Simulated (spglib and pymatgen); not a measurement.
Space group Pnma (No. 62); a = 6.482 Å, b = 3.897 Å, c = 7.402 Å, α = 90.00°, β = 90.00°, γ = 90.00°

| atom | site | symmetry | x | y | z |
|---|---|---|---|---|---|
| Hf | 4c | .m. | 0.0200 | 0.2500 | 0.3145 |
| Si | 4c | .m. | 0.2264 | 0.7500 | 0.1163 |
| Rh | 4c | .m. | 0.1493 | 0.2500 | 0.9333 |

Do the factor-group analysis of the Γ-point phonons.

Point group mmm, 12 atoms in the primitive cell, 36 modes. Γ = 6Ag + 3B1g + 6B2g + 3B3g + 3Au + 6B1u + 3B2u + 6B3u. Acoustic: B1u + B2u + B3u. IR active: 5B1u + 2B2u + 5B3u. Raman active: 6Ag + 3B1g + 6B2g + 3B3g. Silent: 3Au. (Labels as in phonopy's character tables, standard setting.)

Coordinates from mp-13472 of the Materials Project (computed, not measured). (spglib and pymatgen; tolerance 0.01 Å.)
